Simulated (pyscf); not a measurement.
Structures and frequencies: ωB97X-D3(BJ)/def2-SVP in PySCF. Correlated levels are frozen-core, on RHF or UHF. ΔMP2 is the change of the MP2 total energy from the triple- to the quadruple-zeta basis.

Question: For the elementary gas-phase step `[OH][InH][PH2]` -> `[PH2][In]` [singlet] + `[OH2]` (singlet surface; In–O, H–In broken, H–O formed), what barrier and reaction energy does CCSD(T)/def2-TZVPP + ΔMP2(QZVPP) give, measured from the reactant's lowest minimum found?

Answer: ΔE‡ = 1.95 eV, ΔE = +0.13 eV. Zero-point energy shifts the barrier by -0.07 eV. It is a 1,1-elimination, with an imaginary mode of 1379i cm⁻¹. On the product side the descent ends in a bound adduct, 0.45 eV under the separated species and 2.29 eV under the saddle at ωB97X-D3(BJ)/def2-TZVP. At ωB97X-D3(BJ) the barrier from the zero used here is 2.15 eV. One saddle was located; it need not be the lowest between these sides. The CCSD(T) − MP2 part came from the unnamed code, without density fitting, on the same reference. The frozen core leaves the outer d or s,p core shells of the metals and heavy elements correlated in the MP2 and CC values, and def2-TZVPP describes them poorly, which can shift differences by a few kcal/mol. Elements past Kr carry the def2 core potentials, without spin-orbit coupling.
